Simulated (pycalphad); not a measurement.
Source of the numbers: pycalphad with the COST 507 light-alloy database (1999); pressure 1 atm. No gas phase is included, though pure Mg would boil below 1327 °C. The database dates from 1999; later assessments differ in places, in temperatures and in the compounds included. Diffusion is slow at the low end, where real alloys seldom reach equilibrium.

**Cu-52.45Mg (wt.%): equilibrium cooling sequence**

```tsv
T (°C)	phases above	phases below
551.6	liquid	CUMG2 + liquid
486.6	CUMG2 + liquid	CUMG2 + hcp
```

Changes were sought between steps of 50 K, so a narrower field can be missed.

Database names, with the compositions (at.%) that they take in these runs: CUMG2: Mg 67 Cu 33.
